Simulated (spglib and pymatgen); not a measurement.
TmAl3: a form to analyse

Space group P6₃/mmc (No. 194); a = 6.145 Å, b = 6.145 Å, c = 4.591 Å, α = 90.00°, β = 90.00°, γ = 120.00°

```csv
atom,site,symmetry,x,y,z
Tm,2d,-6m2,0.6667,0.3333,0.2500
Al,6h,mm2,0.1486,0.2971,0.2500
```

### Question
List the spots of the zero-order Laue zone for the beam along [010].

### Answer
one of each Friedel pair, out to 0.68 1/Å (kinematic intensities, thin crystal, no double diffraction; above 0.5 % of the strongest):

| hkl | g (1/Å) | d (Å) | I (%) |
|---|---|---|---|
| 100 | 0.188 | 5.322 | 0.9 |
| 101 | 0.288 | 3.476 | 16 |
| 1 0 -1 | 0.288 | 3.476 | 16 |
| 200 | 0.376 | 2.661 | 31 |
| 201 | 0.434 | 2.302 | 72 |
| 2 0 -1 | 0.434 | 2.302 | 72 |
| 002 | 0.436 | 2.295 | 100 |
| 102 | 0.474 | 2.108 | 0.9 |
| 1 0 -2 | 0.474 | 2.108 | 0.9 |
| 300 | 0.564 | 1.774 | 7.2 |
| 202 | 0.575 | 1.738 | 13 |
| 2 0 -2 | 0.575 | 1.738 | 13 |
| 301 | 0.604 | 1.655 | 2.1 |
| 3 0 -1 | 0.604 | 1.655 | 2.1 |
| 103 | 0.680 | 1.471 | 5.6 |
| 1 0 -3 | 0.680 | 1.471 | 5.6 |

Coordinates from mp-979040 of the Materials Project (computed, not measured). By spglib and pymatgen, symprec 0.01 Å.
